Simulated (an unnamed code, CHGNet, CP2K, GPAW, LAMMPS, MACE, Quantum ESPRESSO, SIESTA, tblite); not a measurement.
# Glassy 85GeO2-7MgO-7K2O (mol %) (79 atoms) in SIESTA, part 2 of 2

How do the settings of SIESTA change the result for glassy 85GeO2-7MgO-7K2O (mol %) (79 atoms)? A plane-wave run serves as the yardstick.

Program: SIESTA 5.4.2; the method stands at each step. Banners, paths, timers and routine set-up lines are dropped from the logs unmarked, and long logs keep their key lines alone; longer cuts are marked. The potentials were converted by us to PSML.

So far. Step 4 (PBE, TZP, shift 0.01 Ry, mesh 500 Ry): Against the first run (27 %), the force difference from the reference is 21 %, with 1416 basis functions against 1118: the larger basis brings the forces nearer. Step 4 (PBE, TZP, shift 0.01 Ry, mesh 500 Ry): The run ends at a pressure of 8.40 GPa, with forces up to 5.1 eV/Å.

### 5. LDA, DZP, shift 0.01 Ry, mesh 500 Ry

Method: Kohn-Sham DFT, LDA, PseudoDojo 0.4.1 norm-conserving pseudopotentials (converted to PSML), numerical atomic orbitals (DZP), diagonalisation.

The pseudopotential files are exchanged too: the .psml files are now those for LDA.

File input.fdf:

```
SystemLabel cell
NumberOfAtoms 79
NumberOfSpecies 4
%block ChemicalSpeciesLabel
  1 32 Ge
  2 12 Mg
  3 19 K
  4 8 O
%endblock ChemicalSpeciesLabel
LatticeConstant 1.0 Ang
%block LatticeVectors
  10.74457 0.00000 0.00000
  0.00000 10.74457 0.00000
  0.00000 0.00000 10.74457
%endblock LatticeVectors
PAO.BasisSize DZP
PAO.EnergyShift 0.01 Ry
XC.Functional LDA
XC.Authors PW92
MeshCutoff 500 Ry
%block kgrid_Monkhorst_Pack
  1 0 0 0.0
  0 1 0 0.0
  0 0 1 0.0
%endblock kgrid_Monkhorst_Pack
SolutionMethod diagon
OccupationFunction FD
ElectronicTemperature 580 K
SCF.Mixer.Method Pulay
SCF.Mixer.Weight 0.15
SCF.Mixer.History 8
SCF.Mix Hamiltonian
MaxSCFIterations 300
SCF.DM.Tolerance 1e-04
SCF.H.Tolerance 1.0e-3 eV
WriteForces T
Write.HirshfeldPop T
Write.VoronoiPop T
Write.DM F
Write.H F
XML.Write F
AtomicCoordinatesFormat Fractional
%block AtomicCoordinatesAndAtomicSpecies
[... 79 atom lines left out: the same atoms as in the first run ...]
%endblock AtomicCoordinatesAndAtomicSpecies
```

The run is started by

```sh
> OMP_NUM_THREADS=1 mpirun -np 2 siesta < input.fdf > output.txt
```

The log of the run:

```text
Version         : 5.4.2
reinit: System Name:
reinit: System Label: cell
initatom: Reading input for the pseudopotentials and atomic orbitals ----------
Species number:   1 Atomic number:   32 Label: Ge
Species number:   2 Atomic number:   12 Label: Mg
Species number:   3 Atomic number:   19 Label: K
Species number:   4 Atomic number:    8 Label: O
[... lines left out ...]
SCF Convergence by DM+H criterion
[... lines left out ...]
SCF cycle converged after 14 iterations
[... lines left out ...]
   Max    5.059259
[... lines left out ...]
   Max    5.059259    constrained
Stress tensor Voigt[x,y,z,yz,xz,xy] (kbar):      -32.65      -18.97      -40.94        1.71        4.05       -8.19
[... lines left out ...]
siesta: FreeEng =    -84730.103345
[... lines left out ...]
siesta:         Fermi =      -5.580888
[... lines left out ...]
siesta:          30.85547107         27.24524773  kBar
[... lines left out ...]
Atom #   charge [q] valence [e]  Species
     1     0.528926   13.471074  Ge
     2     0.460772   13.539228  Ge
     3     0.539317   13.460683  Ge
[...]
24     0.504592    9.495408  Mg
    25     0.375877    9.624123  Mg
    26     0.195838    8.804162  K
    27     0.249455    8.750545  K
    28     0.213027    8.786973  K
[...]
30    -0.298881    6.298881  O
    31    -0.270866    6.270866  O
    32    -0.257619    6.257619  O
[...]
--------------------
 Total    -0.000012
Voronoi Atomic Populations:
Atom #   charge [q] valence [e]  Species
[...]
22     0.672636   13.327364  Ge
    23     0.639973   13.360027  Ge
    24     0.615183    9.384817  Mg
    25     0.479938    9.520062  Mg
[...]
28     0.221665    8.778335  K
    29     0.296012    8.703988  K
[...]
78    -0.334574    6.334574  O
    79    -0.303891    6.303891  O
--------------------
 Total    -0.000012
```

Against the reference:

```
r.m.s. force component                           : 1.305 eV/Å
r.m.s. difference of force components            : 157.3 meV/Å
longest difference of force vectors              : 538.5 meV/Å
force difference over r.m.s. force               : 13.24 %
slope of forces against the reference's          : 1.094
correlation of force components                  : 0.9964
gap (highest filled to lowest empty level) : 0.5772 eV
gap difference                                   : -0.4608 eV
pressure                                         : 3.086 GPa
pressure difference                              : -1.899 GPa
```

Against the first run (27 %), the force difference from the reference is 13 %; another functional landing nearer a PBE reference means that errors partly cancel.

### 6. The ladder

Differences are against the plane-wave reference, forces as r.m.s. over components; share is that over the reference's r.m.s. force, slope the least-squares factor from reference forces to these. Total energies of different programs have different zeros and aren't compared.

| run | Δ force, r.m.s. (meV/Å) | share (%) | slope | Δ pressure (GPa) | Δ gap (eV) | cores |
| --- | --- | --- | --- | --- | --- | --- |
| reference | - | - | - | - | - | 4 |
| SIESTA PBE, DZP, shift 0.01 Ry, mesh 500 Ry | 316 | 26.6 | 1.181 | 5.45 | -0.406 | 2 |
| SIESTA PBE, DZP, shift 0.01 Ry, mesh 700 Ry | 316 | 26.6 | 1.181 | 5.45 | -0.406 | 2 |
| SIESTA PBE, TZP, shift 0.01 Ry, mesh 500 Ry | 244 | 20.5 | 1.140 | 3.42 | -0.405 | 2 |
| SIESTA LDA, DZP, shift 0.01 Ry, mesh 500 Ry | 157 | 13.2 | 1.094 | -1.90 | -0.461 | 2 |

Mean charges by element (e), by run and scheme:

| run | scheme | Ge | Mg | K | O |
| --- | --- | --- | --- | --- | --- |
| reference | Löwdin | +1.61 | +1.64 | +0.87 | -0.81 |
| SIESTA PBE, DZP, shift 0.01 Ry, mesh 500 Ry | Hirshfeld | +0.56 | +0.46 | +0.25 | -0.30 |
| SIESTA PBE, DZP, shift 0.01 Ry, mesh 700 Ry | Hirshfeld | +0.56 | +0.46 | +0.25 | -0.30 |
| SIESTA PBE, TZP, shift 0.01 Ry, mesh 500 Ry | Hirshfeld | +0.58 | +0.47 | +0.26 | -0.31 |
| SIESTA LDA, DZP, shift 0.01 Ry, mesh 500 Ry | Hirshfeld | +0.54 | +0.44 | +0.24 | -0.28 |

The reference's Löwdin charges lack the electrons that the projection spills, 0.045 e an atom on average.

Within one program, basis, potentials and functional, energies share a zero. Each run against its twin at the usual cutoff or grid and solver:

| run | twin | Δ energy (meV/atom) | Δ force, r.m.s. (meV/Å) |
| --- | --- | --- | --- |
| SIESTA PBE, DZP, shift 0.01 Ry, mesh 700 Ry | DZP, shift 0.01 Ry, mesh 500 Ry | 0.150 | 2.47 |

### 7. What came out

```yaml
nearest_in_forces: SIESTA LDA, DZP, shift 0.01 Ry, mesh 500 Ry, 13 %
```

The PBE runs in local orbitals differ by 21 % (SIESTA PBE, TZP, shift 0.01 Ry, mesh 500 Ry) to 27 % (SIESTA PBE, DZP, shift 0.01 Ry, mesh 700 Ry); basis, grid and potentials can all enter. Rows with another functional or a dispersion term differ by 13 % (SIESTA LDA, DZP, shift 0.01 Ry, mesh 500 Ry), which mixes the change of model with differences of basis and potentials. SIESTA PBE, DZP, shift 0.01 Ry, mesh 500 Ry stiffens the forces by a factor of 1.18 while following their directions (correlation 0.987); the slopes of the 4 SIESTA runs lie between 1.09 and 1.18. At the same functional, the gap of these runs lies 0.41 eV below the reference's 1.04 eV. In pressure, SIESTA PBE, DZP, shift 0.01 Ry, mesh 500 Ry misses by +5.5 GPa, at the same functional. Charges hang on scheme and program or settings: among these rows the mean for Mg runs from +0.44 to +1.64 e. The quench rate of 20 K/ps is many orders above laboratory rates, so the cell is likely richer in defects and strain than a real sample. The network of bonds at the start is that of the classical potential that made the cell, and needn't be the one that DFT or experiment would give. The electronic-structure runs sample only Γ, in a cell whose shortest periodic width is 11 Å.

[Also dropped from logs without a mark: logging warnings of Python, and SIESTA's first energy breakdown and zero terms.]

[Logs are printed without paths, hosts, clocks, repeated set-up lines and the standing remarks that a program may print on its own settings, such as how far it seeks lower states.]

[Hosts, paths, dates, database ids (printed as entryN), source tags and the programs' standing remarks are cut or masked in the printed files.]

[This study's Quantum ESPRESSO runs used version 7.5.]
